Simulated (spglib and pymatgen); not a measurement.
CeClO: one structure

```yaml
crystal:
  lattice:
    - [4.05723, 0.00000, 0.00000]
    - [0.00000, 4.05723, 0.00000]
    - [0.00000, 0.00000, 6.89940]
  atoms:
    - { symbol: Ce, position: [0.00000, 0.50000, 0.82395] }
    - { symbol: Ce, position: [0.50000, 0.00000, 0.17605] }
    - { symbol: Cl, position: [0.50000, 0.00000, 0.63113] }
    - { symbol: Cl, position: [0.00000, 0.50000, 0.36887] }
    - { symbol: O, position: [0.00000, 0.00000, 0.00000] }
    - { symbol: O, position: [0.50000, 0.50000, 0.00000] }
```

Q: What is the symmetry of this crystal? Give space group, standard cell and sites.

A: Tetragonal, point group 4/mmm, Pearson symbol tP6; the primitive cell holds 6 atoms. Sites, in one of the equivalent choices of origin:

Space group P4/nmm, origin choice 1 (No. 129); a = b = 4.0572 Å, c = 6.8994 Å, α = β = γ = 90.00°

```json
[
 {"atom": "Ce", "site": "2c", "symmetry": "4mm", "x": "0.5000", "y": "0.0000", "z": "0.1760"},
 {"atom": "Cl", "site": "2c", "symmetry": "4mm", "x": "0.0000", "y": "0.5000", "z": "0.3689"},
 {"atom": "O", "site": "2a", "symmetry": "-4m2", "x": "0.0000", "y": "0.0000", "z": "0.0000"}
]
```

Coordinates from mp-22952 of the Materials Project (computed, not measured). Worked out with spglib and pymatgen to 0.01 Å.
